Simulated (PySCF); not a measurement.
C3H2F3, SMILES [CH]=CC(F)(F)F (connectivity only; charge and spin as stated), charge +1, multiplicity 1.

Geometry: B3LYP-D3(BJ)/def2-SVP. The multiplicity is an assumed one; no other spin state was optimised. The isomer is the one that the SMILES or the coordinates give; other isomers of the formula were not compared.

Computed with TDDFT-PBE/def2-SVPD in PySCF 2.14.0.

Vertical excitations.  State labels are in the subgroup Cs.

| state | symmetry | energy (eV) | λ (nm) | f | main pairs |
|---|---|---|---|---|---|
| S1 | A" | 3.19 | 389 | 0.001 | HOMO→LUMO 100 % |
| S2 | A" | 3.62 | 343 | 0.000 | HOMO−1→LUMO 100 % |
| S3 | A' | 4.25 | 292 | 0.009 | HOMO−3→LUMO 60 %, HOMO−2→LUMO 38 % |
| S4 | A" | 4.68 | 265 | 0.003 | HOMO−4→LUMO 98 % |
| S5 | A' | 4.73 | 262 | 0.085 | HOMO−2→LUMO 53 %, HOMO−3→LUMO 37 % |
| S6 | A' | 5.33 | 233 | 0.020 | HOMO−5→LUMO 94 % |
| S7 | A" | 5.39 | 230 | 0.007 | HOMO−6→LUMO 97 % |
| S8 | A' | 7.25 | 171 | 0.001 | HOMO−1→LUMO+1 98 % |
| S9 | A' | 7.49 | 166 | 0.027 | HOMO−7→LUMO 68 %, HOMO→LUMO+1 27 % |
| S10 | A" | 7.58 | 164 | 0.005 | HOMO−2→LUMO+1 96 % |
| T1 | A" | 2.48 | 500 | 0 | HOMO→LUMO 99 % |
| T2 | A' | 3.28 | 378 | 0 | HOMO−2→LUMO 98 % |
| T3 | A" | 3.56 | 348 | 0 | HOMO−1→LUMO 100 % |
| T4 | A' | 4.21 | 295 | 0 | HOMO−3→LUMO 99 % |
Triplets are in the Tamm–Dancoff approximation, which puts them higher than full response would, so one can lie above its singlet here.
